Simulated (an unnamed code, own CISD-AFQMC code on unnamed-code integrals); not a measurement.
CHCl, SMILES `[CH]Cl` (singlet; the order of the spin states depends on the level) (charge 0, multiplicity 1). This singlet lies 0.24 eV below the relaxed triplet at the level composite: frozen-core CCSD(T) with HF/cc-pV5Z and the correlation energy extrapolated as X^-3 from cc-pVQZ and cc-pV5Z, plus phaseless AFQMC minus CCSD(T) in cc-pVTZ // PBE0-D3(BJ)/def2-TZVP (unnamed code); other levels give the other order.

Cartesian coordinates (Å):
```xyz
3

C     -0.2928     0.5263     0.0000
Cl     1.2439    -0.1567     0.0000
H     -0.9511    -0.3696     0.0000
```
Charge 0, multiplicity 1.

Frozen-core energies in cc-pVDZ from the unnamed code at a geometry from PBE0-D3(BJ)/def2-TZVP; the HF reference has <S^2> = 0.00 (restricted, and unstable towards unrestricted orbitals) and the T1 diagnostic is 0.021.

```
level  energy (Ha)
-----  -----------
HF      -497.82668
MP2     -498.07412
CCSD    -498.10501
```

### Question
Estimate the energies of CCSD(T), CCSDT, CCSDT(Q), phaseless AFQMC, CISD trial (own CISD-AFQMC code on the unnamed code integrals; ±0.36 mHa) and CCSDTQ, and give each level's difference from CCSDTQ.

### Answer

| level | energy (Ha) | difference from CCSDTQ (mHa) |
|---|---|---|
| MP2 | -498.07412 | 41.25 |
| CCSD | -498.10501 | 10.36 |
| CCSD(T) | -498.11373 | 1.65 |
| CCSDT | -498.11475 | 0.63 |
| CCSDT(Q) | -498.11542 | -0.05 |
| phaseless AFQMC, CISD trial (own CISD-AFQMC code on the unnamed code integrals; ±0.36 mHa) | -498.11517 | 0.20 |
| CCSDTQ | -498.11538 | 0.00 |
